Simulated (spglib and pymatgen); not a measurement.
Space group I4mm (No. 107); a = b = 8.5898 Å, c = 6.5147 Å, α = β = γ = 90.00°

| atom | site | symmetry | x | y | z |
|---|---|---|---|---|---|
| Sn | 8c | ..m | 0.2852 | 0.2852 | 0.0090 |
| Sn | 4b | 2mm. | 0.0000 | 0.5000 | 0.4170 |
| Sn | 2a | 4mm | 0.0000 | 0.0000 | 0.9026 |
| Ir | 8d | .m. | 0.0000 | 0.2448 | 0.1776 |
| Ir | 2a | 4mm | 0.0000 | 0.0000 | 0.5029 |

List all atoms of the conventional cell.

24 atoms, in fractional coordinates:

```tsv
atom	x	y	z
Sn	0.2148	0.2148	0.5090
Sn	0.2148	0.7852	0.5090
Sn	0.2852	0.2852	0.0090
Sn	0.2852	0.7148	0.0090
Sn	0.7148	0.2852	0.0090
Sn	0.7148	0.7148	0.0090
Sn	0.7852	0.2148	0.5090
Sn	0.7852	0.7852	0.5090
Sn	0.0000	0.5000	0.4170
Sn	0.0000	0.5000	0.9170
Sn	0.5000	0.0000	0.4170
Sn	0.5000	0.0000	0.9170
Sn	0.0000	0.0000	0.9026
Sn	0.5000	0.5000	0.4026
Ir	0.0000	0.2448	0.1776
Ir	0.0000	0.7552	0.1776
Ir	0.2448	0.0000	0.1776
Ir	0.2552	0.5000	0.6776
Ir	0.5000	0.2552	0.6776
Ir	0.5000	0.7448	0.6776
Ir	0.7448	0.5000	0.6776
Ir	0.7552	0.0000	0.1776
Ir	0.0000	0.0000	0.5029
Ir	0.5000	0.5000	0.0029
```

Structure: Materials Project mp-20466, relaxed with DFT. Analysis: spglib and pymatgen, 0.01 Å.
